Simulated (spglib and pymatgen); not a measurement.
```cif
data_Al6Y2
_chemical_formula_sum 'Y2 Al6'
_space_group_name_H-M_alt 'P63/mmc'
_space_group_IT_number 194
_space_group_name_Hall '-P 6c 2c'
_cell_length_a 6.26585
_cell_length_b 6.26585
_cell_length_c 4.59464
_cell_angle_alpha 90.000
_cell_angle_beta 90.000
_cell_angle_gamma 120.000
loop_
_atom_site_label
_atom_site_type_symbol
_atom_site_symmetry_multiplicity
_atom_site_Wyckoff_symbol
_atom_site_fract_x
_atom_site_fract_y
_atom_site_fract_z
_atom_site_occupancy
Y1 Y 2 d 0.66667 0.33333 0.25000 1
Al1 Al 6 h 0.14520 0.29040 0.25000 1
```

Problem. Do the factor-group analysis of the Γ-point phonons.

Solution. Point group 6/mmm, 8 atoms in the primitive cell, 24 modes. Γ = A1g + A2g + 2B1g + E1g + 3E2g + 2A2u + B1u + B2u + 3E1u + E2u. Acoustic: A2u + E1u. IR active: A2u + 2E1u. Raman active: A1g + E1g + 3E2g. Silent: A2g + 2B1g + B1u + B2u + E2u. (Labels as in phonopy's character tables, standard setting.)

Structure: Materials Project mp-865527, relaxed with DFT. Worked out with spglib and pymatgen to 0.01 Å.
